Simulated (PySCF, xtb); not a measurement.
C2H2, SMILES [C]=C (connectivity only; charge and spin as stated), neutral, multiplicity 1.

GFN2-xTB (xtb 6.7.1) at its own geometry gives an orbital gap of 2.49 eV and a dipole moment of 2.90 D.

Geometry optimised at PBE0-D3(BJ)/def2-TZVPD. The isomer is the one that the SMILES or the coordinates give; other isomers of the formula were not compared.

Question: What does PySCF with M06-2X/def2-TZVPD give? (An estimate is asked for; the answer gives what the named calculation found.)

Answer: gap 8.30 eV (levels -9.88 and -1.58 eV), dipole 2.42 D.
